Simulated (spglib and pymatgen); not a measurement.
```cif
data_Co4La4O12
_chemical_formula_sum 'La4 Co4 O12'
_space_group_name_H-M_alt 'Pnma'
_space_group_IT_number 62
_space_group_name_Hall '-P 2ac 2n'
_cell_length_a 5.46745
_cell_length_b 7.80973
_cell_length_c 5.55014
_cell_angle_alpha 90.000
_cell_angle_beta 90.000
_cell_angle_gamma 90.000
loop_
_atom_site_label
_atom_site_type_symbol
_atom_site_symmetry_multiplicity
_atom_site_Wyckoff_symbol
_atom_site_fract_x
_atom_site_fract_y
_atom_site_fract_z
_atom_site_occupancy
La1 La 4 c 0.01031 0.25000 0.50608 1
Co1 Co 4 a 0.00000 0.00000 0.00000 1
O1 O 8 d 0.23645 0.54237 0.25473 1
O2 O 4 c 0.49825 0.25000 0.42677 1
```

Q: Which lines does a powder of this crystal give with Mo Kα radiation (λ = 0.71073 Å)?

A: Simulated powder pattern, Mo Kα, λ = 0.71073 Å (kinematic, ideal powder, no thermal factors, no anomalous dispersion; the 30 strongest lines at most, above 1 %, up to 2θ = 45°):

```csv
2θ (°),d (Å),I/Imax (%),hkl
10.44,3.905,5.9,(020)
10.47,3.895,10,(101)
14.71,2.775,23,(002)
14.81,2.758,100,(121)
14.94,2.734,24,(200)
18.08,2.262,11,(022)
18.26,2.239,11,(220)
20.97,1.952,15,(040)
21.03,1.947,32,(202)
23.49,1.745,3.1,(141)
23.53,1.743,2.7,(222)
25.68,1.599,24,(123)
25.72,1.597,12,(042)
25.85,1.589,12,(240)
25.95,1.583,21,(321)
29.68,1.388,4.9,(004)
29.87,1.379,19,(242)
30.14,1.367,5.2,(400)
33.38,1.237,4.0,(204)
33.46,1.235,9.8,(161)
33.53,1.232,10,(323)
33.69,1.226,4.3,(402)
36.63,1.131,4.3,(044)
37.01,1.120,4.6,(440)
39.65,1.048,6.5,(125)
39.76,1.045,5.2,(244)
39.76,1.045,5.9,(163)
39.94,1.040,5.3,(361)
40.03,1.038,5.5,(442)
40.18,1.035,4.9,(521)
```

Structure: Materials Project mp-1185232, relaxed with DFT. Analysis: spglib and pymatgen, 0.01 Å.
